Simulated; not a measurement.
Band structure of ZnS (P1, 2 atoms in the cell).

```
ZnS
1.0
    0.00000     2.69368     2.69368
    2.69368     0.00000     2.69368
    2.69368     2.69368     0.00000
Zn S
1 1
Direct
  0.00423   0.99454   0.00127
  0.24577   0.25546   0.24874
```

Computed with PBE, PAW files (plane waves).

Settings: basis.ecutwfc = 30.9 Ry; kpoints.mp_grid.grid = 7 7 7; hamiltonian.xc = pbe; hamiltonian.pseudopotentials = {kind: paw} (the program's default PAW files); scf.occupations.method = fermi_dirac; scf.occupations.width = 0.0037 Ry; kpoints.band_path.npoints = 8.

The starting cell comes from a database of computed structures (which also holds hypothetical and non-ambient phases and stackings), without a prior relaxation at this level. Its atoms were displaced at random from the sites of space group no. 216.

Question: Predict the gap along the standard path and the places of the band edges.

Answer: The gap along the path is 2.12 eV, direct at Γ to within 0.01 eV.

Levels in eV from the top of the valence band on the path, bands 6 to 12:
```
point      6      7      8      9    10    11     12
-----  -----  -----  -----  -----  ----  ----  -----
Γ      -5.89  -0.07  -0.02   0.00  2.12  6.32   6.33
X      -5.68  -4.62  -2.29  -2.27  3.35  4.04  10.98
W      -5.49  -4.66  -2.84  -2.76  5.65  6.03   7.84
K      -5.54  -4.69  -3.18  -1.86  4.07  5.95   9.34
L      -5.69  -5.38  -0.97  -0.84  3.29  6.75   6.98
U      -5.54  -4.72  -3.21  -1.84  4.14  5.92   9.34
```

Keys are those of the program.
